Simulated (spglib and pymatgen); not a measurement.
## Er(Mo3S4)2: a form to analyse

A powder of Er(Mo3S4)2 is trigonal.

Simulated powder pattern, Cu Kα, λ = 1.54184 Å (kinematic, ideal powder, no thermal factors, no anomalous dispersion; the 18 strongest lines at most, above 1 %, up to 2θ = 90°):

```tsv
2θ (°)	I/Imax (%)
13.69	77
19.35	85
19.47	74
23.67	29
23.88	38
30.83	27
31.00	87
33.99	69
41.65	66
42.03	100
44.20	73
44.38	42
46.60	97
51.07	23
60.78	35
64.24	25
71.72	23
79.91	21
```

### Question
Assign Miller indices and find the cell.

### Answer
Centring R, a = 9.117 Å, b = 9.117 Å, c = 11.275 Å, α = 90.00°, β = 90.00°, γ = 120.00°. Lines: 13.69° (1 0 -1 1), 19.35° (0 1 -1 2), 19.47° (1 1 -2 0), 23.67° (0003), 23.88° (0 2 -2 1), 30.83° (1 1 -2 3)+(2 -1 -1 3), 31.00° (3 -1 -2 1)+(2 1 -3 1), 33.99° (3 -2 -1 2)+(1 2 -3 2), 41.65° (0 1 -1 5), 42.03° (4 -3 -1 1)+(1 3 -4 1), 44.20° (2 1 -3 4)+(3 -1 -2 4), 44.38° (3 1 -4 2)+(4 -1 -3 2), 46.60° (4 -2 -2 3)+(2 2 -4 3), 51.07° (5 -2 -3 1)+(3 2 -5 1), 60.78° (3 2 -5 4)+(5 -2 -3 4), 64.24° (4 -2 -2 6)+(2 2 -4 6), 71.72° (6 0 -6 0), 79.91° (1 5 -6 5)+(6 -5 -1 5). The structure behind the pattern has space group R-3, hexagonal axes (No. 148); the lines alone need not fix it.

Coordinates from mp-1104330 of the Materials Project (computed, not measured). Analysis: spglib and pymatgen, 0.01 Å.
